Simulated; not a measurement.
System: sum formula MoOH (charge 0, sextet). The spin state was set by rule; other spins were not relaxed. SMILES: [OH][Mo]
Geometry: optimised at B3LYP-D3(BJ)/def2-TZVP.

Parts of the frozen-core correlation energy in def2-SVP (hartree). Frozen orbitals: 5; correlated occupied orbitals by spin: 9 and 4; virtual: 36 and 41. UHF or UKS for open shells. Spin-orbit coupling is left out. Past Kr the def2 sets carry scalar-relativistic core potentials.

```json
[
 {"term": "reference (HF)", "value": "-142.93333"},
 {"term": "MP2 opposite-spin", "value": "-0.16427"},
 {"term": "MP2 same-spin", "value": "(withheld)"},
 {"term": "CCSD correlation", "value": "(withheld)"},
 {"term": "(T)", "value": "(withheld)"},
 {"term": "CCSDT minus CCSD(T)", "value": "-0.00065"},
 {"term": "T1 diagnostic", "value": "0.028"},
 {"term": "largest doubles amplitude", "value": "0.037"},
 {"term": "<S^2> of the reference", "value": "8.765"}
]
```

Task: Fill in the missing entries.

Result: 
- MP2 same-spin, value: -0.10055
- CCSD correlation, value: -0.27586
- (T), value: -0.00758
